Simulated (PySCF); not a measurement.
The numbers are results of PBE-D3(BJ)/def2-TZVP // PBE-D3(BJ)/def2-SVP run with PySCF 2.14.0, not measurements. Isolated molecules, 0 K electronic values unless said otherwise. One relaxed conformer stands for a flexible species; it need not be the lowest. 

Reference species: [Sc(N(CH3)2)(Br)2] (neutral, multiplicity 1).

```json
{
 "charge on the central atom (meta-Löwdin)": "1.09 e",
 "HOMO": "-5.85 eV",
 "charge on the central atom (Mulliken)": "0.95 e"
}
```

Changed species: [Sc(N(CH3)2)2(Br)] (1 of 3 N(CH3)2 replaced by Br; the reference has 2 of 3 N(CH3)2 replaced by Br).

**Question.** Predict the effect on the charge on the central atom (meta-Löwdin), HOMO and charge on the central atom (Mulliken).

**Answer.** the charge on the central atom (meta-Löwdin) falls by 0.04 e, to 1.05 e; the HOMO rises by 0.75 eV, to -5.10 eV; the charge on the central atom (Mulliken) drops by 0.04 e, to 0.91 e.
